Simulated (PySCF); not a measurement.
dichlorodifluoromethane (CCl2F2), singlet, at a GFN2-xTB geometry, atoms displaced at random by about 0.03 Å a coordinate. Base run: PySCF with PBE/6-31G, gradient.

Here is a job for PySCF.
```python
from pyscf import gto, scf, dft

mol = gto.Mole()
mol.atom = '''
    F    -0.01782179   -1.15075894   -1.00321568
    C     0.00843631   -0.34278119   -0.00594294
    F    -0.17334265   -1.02140476    1.08218025
    Cl   -1.38712654    0.79154406   -0.05884310
    Cl    1.54065950    0.56782527    0.00740626
'''
mol.basis = '6-31g'
mol.verbose = 4
mol.build()

mf = dft.RKS(mol)
mf.xc = 'pbe'
mf.kernel()
g = mf.nuc_grad_method()
grad = g.kernel()
```

The coordinate followed is x of atom 3.

The base run was repeated with changes; each row names its change, and settings that it needs were set with it.

```json
[
 {"change": "base", "dE/dx (Eh/bohr)": "-0.001835", "net force (Eh/bohr)": "0.000188"},
 {"change": "grids.level = 0; grid_response = on", "dE/dx (Eh/bohr)": "-0.003361", "net force (Eh/bohr)": "0.000000"},
 {"change": "grids.level = 0; grid_response = off", "dE/dx (Eh/bohr)": "-0.004210", "net force (Eh/bohr)": "0.009544"},
 {"change": "finite difference step (bohr) = 0.05; conv_tol = 1e-11", "dE/dx (Eh/bohr)": "-0.001930", "net force (Eh/bohr)": "-"},
 {"change": "finite difference step (bohr) = 1e-3; conv_tol = 1e-11", "dE/dx (Eh/bohr)": "-0.001911", "net force (Eh/bohr)": "-"},
 {"change": "density fitting = on", "dE/dx (Eh/bohr)": "-0.001832", "net force (Eh/bohr)": "0.000188"},
 {"change": "finite difference step (bohr) = 1e-4; conv_tol = 1e-11", "dE/dx (Eh/bohr)": "-0.001911", "net force (Eh/bohr)": "-"},
 {"change": "grid_response = on", "dE/dx (Eh/bohr)": "-0.001911", "net force (Eh/bohr)": "0.000000"},
 {"change": "finite difference step (bohr) = 1e-5; conv_tol = 1e-11", "dE/dx (Eh/bohr)": "-0.001911", "net force (Eh/bohr)": "-"},
 {"change": "finite difference step (bohr) = 0.01; conv_tol = 1e-11", "dE/dx (Eh/bohr)": "-0.001912", "net force (Eh/bohr)": "-"},
 {"change": "finite difference step (bohr) = 0.2; conv_tol = 1e-11", "dE/dx (Eh/bohr)": "-0.002212", "net force (Eh/bohr)": "-"},
 {"change": "grids.level = 5; grid_response = off", "dE/dx (Eh/bohr)": "-0.001924", "net force (Eh/bohr)": "0.000011"}
]
```

The net force is zero for an exact gradient.
